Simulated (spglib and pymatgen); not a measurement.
Simulated powder pattern, Co Kα, λ = 1.79026 Å (kinematic, ideal powder, no thermal factors, no anomalous dispersion; the 14 strongest lines at most, above 1 %, up to 2θ = 90°):

```csv
2θ (°),I/Imax (%)
15.96,100
32.25,7.7
35.84,31
39.45,66
48.97,54
49.23,5.5
62.38,20
64.40,16
66.82,16
73.87,5.8
78.21,10
78.83,7.5
84.92,12
85.12,7.7
```

To which candidate does the pattern belong?
A) Li(TaS2)2, P-3m1 (No. 164), a = b = 3.3597 Å, c = 12.8935 Å, α = β = 90.00°, γ = 120.00°
B) Ta3WS8, Imm2 (No. 44), a = 3.3066 Å, b = 25.3833 Å, c = 5.7329 Å, α = β = γ = 90.00°
C) Li2WS4, P-42m (No. 111), a = b = 6.0698 Å, c = 5.4501 Å, α = β = γ = 90.00°
D) LiNdS2, R-3m, hexagonal axes (No. 166), a = b = 4.0573 Å, c = 18.5685 Å, α = β = 90.00°, γ = 120.00°

A, Li(TaS2)2, P-3m1 (No. 164), a = b = 3.3597 Å, c = 12.8935 Å, α = β = 90.00°, γ = 120.00°

Other candidates: Li2WS4, DFT-relaxed, Materials Project mp-861184; Ta3WS8, DFT-relaxed, Materials Project mp-1218062; LiNdS2, DFT-relaxed, Materials Project mp-1222303.

Structure: Materials Project mp-1222716, relaxed with DFT. By spglib and pymatgen, symprec 0.01 Å.
